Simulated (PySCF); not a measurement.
Gas-phase reaction: 2 BHF₂ + 2 B = 4 BF + H₂

Energies from PySCF (xtb for GFN2), thermal terms from the rigid-rotor harmonic-oscillator model, ideal gas at 1 bar. The comparison is the NASA 1993 polynomial table, which mixes measured and estimated data. † marks an energy on the PBE0/def2-TZVP geometry and frequencies; other levels use their own. MP2 and CCSD(T) freeze the core. 6-31G* has spherical d functions here. Open shells (unrestricted): B (multiplicity 2, electronic degeneracy 6); the rest are closed-shell singlets. GFN2 has no spin-polarisation term. Spin-orbit splitting is ignored; it lowers the true energy and changes the entropy of B. B3LYP is the form with VWN-RPA correlation. MP2 isn't extrapolated to the basis-set limit; its ΔH°(298 K) is -47.6 kJ in def2-SVP and -70.8 kJ in def2-TZVPP. CCSD(T) isn't extrapolated to the basis-set limit; its ΔH°(298 K) is -76.0 kJ in def2-SVP and -93.2 kJ in def2-TZVPP. The harmonic model lacks anharmonicity and excited electronic states, which grow with temperature; levels with a mode under 35 cm⁻¹ are left out. The table's entry may be an old estimate for BHF₂, BF (not checked at source).

log10 K (1 bar standard state):

| T (K) | table | B3LYP/6-31G* | CCSD(T)/def2-TZVPP† | GFN2-xTB | HF/6-31G* | MP2/def2-SVP† |
|---|---|---|---|---|---|---|
| 600 | 17.4 | 11.4 | 15.3 | 22.2 | 2.9 | 11.4 |
| 1000 | 13.5 | 9.8 | 12.2 | 16.1 | 4.8 | 9.8 |
| 1200 | 12.4 | 9.4 | 11.3 | 14.5 | 5.2 | 9.4 |
| 1400 | 11.7 | 9.1 | 10.7 | 13.4 | 5.5 | 9.0 |
| 2000 | 10.3 | 8.4 | 9.6 | 11.2 | 6.0 | 8.4 |
Ten kJ in ΔG° is worth 0.87 decades in K at 600 K and 0.26 at 2000 K.
